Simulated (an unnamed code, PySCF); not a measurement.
Gas-phase reaction (SMILES): CC(C)O + 2 C (CH4) -> 2 CC (C2H6) + CO (CH4O) [methanol]; bond separation energy.

Geometries: B3LYP-D3(BJ)/def2-TZVP minima from the unnamed code, one conformer each, not searched for the lowest. Cores are frozen in the correlated levels unless marked. Spin-orbit coupling is left out. No relativistic terms. Basis-set limits of correlation are two-point, X^-3; Hartree-Fock from the larger set. [CCSD(T)-MP2]/basis is that difference in the basis named. Thermal terms are rigid-rotor harmonic-oscillator values from B3LYP-D3(BJ) frequencies (PySCF) at 298.15 K and 1 atm. 1 Eh = 627.5095 kcal/mol.

```
species    E, RI-MP2/CBS(cc-pVTZ,cc-pVQZ)+[CCSD(T)-MP2]/cc-pVTZ (unnamed code) (Eh)  E, wB97M-V/def2-TZVPD (unnamed code) (Eh)  H - E (Eh)  G - E (Eh)
---------  ------------------------------------------------------------------  -----------------------------------  ----------  ----------
CC(C)O                                                             -194.14557                           -194.33611     0.11401     0.08020
C (CH4)                                                             -40.46125                            -40.49098     0.04840     0.02728
CC (C2H6)                                                           -79.71807                            -79.79204     0.07887     0.05302
CO (CH4O)                                                          -115.61425                           -115.71687     0.05533     0.02827
```

Problem. Work out ΔE and ΔH, ΔG, ΔS and the equilibrium constant at 298.15 K at the first level, then ΔH at the second.

Solution. 
1. ΔE = [2×(-79.71807) + (-115.61425)] - [(-194.14557) + 2×(-40.46125)] = 0.01768 Eh = 11.1 kcal/mol at RI-MP2/CBS(cc-pVTZ,cc-pVQZ)+[CCSD(T)-MP2]/cc-pVTZ.
2. The terms H - E add up to 0.00226 Eh, so ΔH = (0.01768 + (0.00226))×627.5095 = 12.5 kcal/mol.
3. The terms G - E add up to -0.00045 Eh, so ΔG = 10.8 kcal/mol, and ΔS = (0.00226 - (-0.00045))×627509.5/298.15 = 5.7 cal/(mol K).
4. log10 K = -ΔG/(RT ln 10) = -7.9, with RT ln 10 = 1.3642 kcal/mol.
5. At wB97M-V/def2-TZVPD the same steps give ΔE = 10.7 and ΔH = 12.2 kcal/mol, a shift of -0.3 from the first level.
6. Tabulated enthalpies of formation (CC(C)O -65.2 kcal/mol, ATcT 1.112; C (CH4) -17.8 kcal/mol, ATcT 1.112; CC (C2H6) -20.0 kcal/mol, ATcT 1.112; CO (CH4O) -48.0 kcal/mol, ATcT 1.112) give ΔH = 12.8, so the errors are -0.3 and -0.6 kcal/mol; the tables hold anharmonic motion, scalar relativity, and any other conformers, which both levels lack, and core correlation, which the frozen-core level lacks.
